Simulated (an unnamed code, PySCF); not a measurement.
Process, species as SMILES: F/C=C/C(F)(F)F [(E)-1,3,3,3-tetrafluoroprop-1-ene] -> F/C=C/[C](F)F + F atom (the C-F bond at the site shown breaks; other sites are not compared here)
Structures are relaxed separately at B3LYP-D3(BJ)/def2-TZVP in the unnamed code, one conformer each, not searched for the lowest. Frequencies are from the unnamed code or PySCF. Markedly spin-contaminated UHF reference, which strains HF, MP2 and, less, CCSD(T): F/C=C/[C](F)F.

Wanted: bond dissociation energy (enthalpy at 298 K, with B3LYP-D3(BJ) rigid-rotor harmonic-oscillator terms), in eV. Cores are frozen in the correlated levels unless marked. UHF or UKS for open shells. Spin-orbit coupling is left out. No relativistic terms. CBS(X,Y): correlation extrapolated as X^-3; Hartree-Fock from the larger set.

CCSD(T)/CBS(cc-pVTZ,cc-pVQZ) (unnamed code) gives 5.17 eV.

Problem. Another calculation gave 4.92 eV. Which level was it?
A) r2SCAN0/def2-TZVPD (unnamed code)
B) HSE06/def2-TZVPD (unnamed code)
C) SVWN5/def2-TZVPD (unnamed code)
D) B2PLYP/def2-TZVPD (unnamed code)

Solution. D, B2PLYP/def2-TZVPD (unnamed code). The others give 4.79 (HSE06), 4.61 (r2SCAN0), 5.97 (SVWN5) eV.
